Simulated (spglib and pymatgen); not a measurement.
Simulated powder pattern, Fe Kα, λ = 1.93735 Å (kinematic, ideal powder, no thermal factors, no anomalous dispersion; the 14 strongest lines at most, above 1 %, up to 2θ = 90°):

```tsv
2θ (°)	I/Imax (%)
22.83	39
26.42	20
37.71	100
44.54	6.7
46.63	56
54.39	52
61.46	13
68.08	34
72.84	6.9
80.54	30
85.06	4.5
86.56	7.7
```

Task: Pick the candidate that matches the pattern.
A) HfVF6, Fm-3m (No. 225), a = b = c = 8.1024 Å, α = β = γ = 90.00°
B) RbVSe2, Fddd, origin choice 1 (No. 70), a = 6.0203 Å, b = 13.9905 Å, c = 24.4898 Å, α = β = γ = 90.00°
C) KVF3, Pm-3m (No. 221), a = b = c = 4.1294 Å, α = β = γ = 90.00°
D) Rb2VF6, Fm-3m (No. 225), a = b = c = 8.4777 Å, α = β = γ = 90.00°

Result: D, Rb2VF6, Fm-3m (No. 225), a = b = c = 8.4777 Å, α = β = γ = 90.00°

Other candidates: RbVSe2, DFT-relaxed, Materials Project mp-12024; KVF3, DFT-relaxed, Materials Project mp-557257; HfVF6, DFT-relaxed, Materials Project mp-557938.

Structure: Materials Project mp-1209267, relaxed with DFT. By spglib and pymatgen, symprec 0.01 Å.
